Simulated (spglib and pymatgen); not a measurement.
**CeInPt$_{4}$ structure problem**

CeInPt₄: cubic, a = 7.6270 Å, b = 7.6270 Å, c = 7.6270 Å, α = 90.00°, β = 90.00°, γ = 90.00°.

**Question.** Compute d for (1 3 -2) and (2 -2 1) and their interplanar angle.

**Answer.** d(1 3 -2) = 2.038 Å, d(2 -2 1) = 2.542 Å, angle between normals 122.3°; both lie in the zone [-1 -5 -8].

**Question.** Compute d for (-1 -1 2) and (-1 0 2) and their interplanar angle.

**Answer.** d(-1 -1 2) = 3.114 Å, d(-1 0 2) = 3.411 Å, angle between normals 24.1°; both lie in the zone [-2 0 -1].

**Question.** Give the spacings of the planes (3 -2 -1) and (3 -2 2) and the angle between them.

**Answer.** d(3 -2 -1) = 2.038 Å, d(3 -2 2) = 1.850 Å, angle between normals 44.5°; both lie in the zone [-2 -3 0].

Structure: Materials Project mp-1071478, relaxed with DFT. By spglib and pymatgen, symprec 0.01 Å.
